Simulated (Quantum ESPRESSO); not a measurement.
Field gradients of Cs2LiInF6 from a PBE PAW density (pw.x of a modified build of Quantum ESPRESSO, JTH datasets) with the all-electron reconstruction of Petrilli and co-workers, 22.5 Ha, k-mesh 5×5×5 through Γ:

```
CELL_PARAMETERS angstrom
      0.00000     4.43053     4.43053
      4.43053     0.00000     4.43053
      4.43053     4.43053     0.00000
ATOMIC_POSITIONS crystal
  Cs 0.75000 0.75000 0.75000
  Cs 0.25000 0.25000 0.25000
  Li 0.50000 0.50000 0.50000
  In 0.00000 0.00000 0.00000
  F  0.75894 0.24106 0.24106
  F  0.24106 0.75894 0.75894
  F  0.24106 0.75894 0.24106
  F  0.75894 0.24106 0.75894
  F  0.24106 0.24106 0.75894
  F  0.75894 0.75894 0.24106
```
Geometry: a computed entry of the Materials Project; it was not checked against measured cells. It is Cs2LiInF6 in Fm-3m; whether this form has been observed was not checked. Stability against distortions was not tested.

Vzz is the sum of three terms, each taken along its main axis: the smooth valence density, the ions (nucleus and frozen core) with the augmentation charges of all other spheres, and the all-electron minus smooth density in the atom's own sphere. The split hangs on the datasets.  Cores are frozen. Against all-electron runs on small test molecules, this scheme's |Vzz| missed by −6 to +4 % (−29 % in KF) on F.

| site | smooth valence density | ions and other spheres | own sphere | Vzz (a.u.) |
|---|---|---|---|---|
| F (atoms 5, 6, 7, 8, 9, 10) | -0.052 | 0.224 | [?] | [?] |

Q: Fill in the missing entries.

A: 
- F (atoms 5, 6, 7, 8, 9, 10), own sphere: 0.828
- F (atoms 5, 6, 7, 8, 9, 10), Vzz (a.u.): 0.999
